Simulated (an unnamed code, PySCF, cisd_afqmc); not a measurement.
Species: SiF, charge 0, doublet. SiF (SMILES F[Si], doublet).
B3LYP-D3(BJ)/def2-TZVP minimum from the unnamed code:
```xyz
2

Si     0.0000     0.0000    -0.6335
F      0.0000     0.0000     0.9854
```
Charge 0, spin multiplicity 2.

Atomisation energy term by term, kcal/mol (programs: unnamed code, cisd_afqmc). Radicals and triplets start from unrestricted determinants; spin-orbit coupling is neglected. Cores are frozen in correlated methods. Rows without X2C or -DK are non-relativistic. AFQMC is phaseless with a CISD trial state; ± is one standard error, without the phaseless bias. Outlying blocks are dropped, and bars are widened where a walk drifts. Over all cases where full CI ran beside it in this data, AFQMC minus full CI had a median of +0.1 mEh and passed +0.4 mEh in a tenth of the cases. CBS(X,Y): correlation extrapolated as X^-3, Hartree-Fock from the larger set (Q,5: extrapolated as (X+1)exp(-9√X)). A bracket is a step between two methods taken in the basis named. 'core' is core correlation in cc-pwCVTZ (1s frozen past Ne), 'X2C' scalar relativity in cc-pVTZ-DK, both at CCSD(T).

```tsv
term	basis	kcal/mol
Hartree-Fock	CBS(cc-pV(Q+d)Z,cc-pV(5+d)Z)	99.44
CCSD correlation	CBS(cc-pV(Q+d)Z,cc-pV(5+d)Z)	39.18
(T)	CBS(cc-pV(Q+d)Z,cc-pV(5+d)Z)	3.61
CCSDT(Q) - CCSD(T)	cc-pV(Q+d)Z	-0.07
CCSDTQ - CCSDT(Q)	cc-pV(D+d)Z	-0.05
core correlation	cc-pwCVTZ	0.28
scalar relativity	X2C, cc-pVTZ-DK	-0.28
minus zero-point energy	Hessian by PySCF at B3LYP-D3(BJ)/def2-TZVP	-1.19
sum: D0		140.9
```

The step beyond CCSD(T) by other levels: CCSDTQ in cc-pV(D+d)Z 0.26; AFQMC/CISD in cc-pV(D+d)Z 0.28 ± 0.30; CCSDT(Q) in cc-pV(D+d)Z 0.31; CCSDT(Q) in cc-pV(T+d)Z -0.04 kcal/mol.
